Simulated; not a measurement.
Species: NaH (charge 0, singlet). SMILES: [NaH]
Structure (B3LYP-D3(BJ)/def2-TZVP minimum search):
```xyz
2

Na     0.0000     0.0000    -0.1568
H      0.0000     0.0000     1.7252
```
Charge 0, spin multiplicity 1.

Problem. Give the harmonic wavenumbers at B3LYP-D3(BJ)/def2-TZVP (finite differences of forces, unscaled).

Solution. 1179 cm⁻¹. Zero-point energy 1.7 kcal/mol.

Problem. From these and the geometry, give the ideal-gas thermochemistry at 298.15 K and 1 atm (rigid rotor, harmonic oscillator).

Solution. Point group C∞v, rotational symmetry number 1. Rotational constants 147.8, 147.8 GHz. S(trans) 35.46, S(rot) 9.42, S(vib) 0.05, S(elec, spin only) 0.00, S 44.9 cal/(mol K). H(298) - H(0) 2.09 kcal/mol; G - E(el) -9.6 kcal/mol.
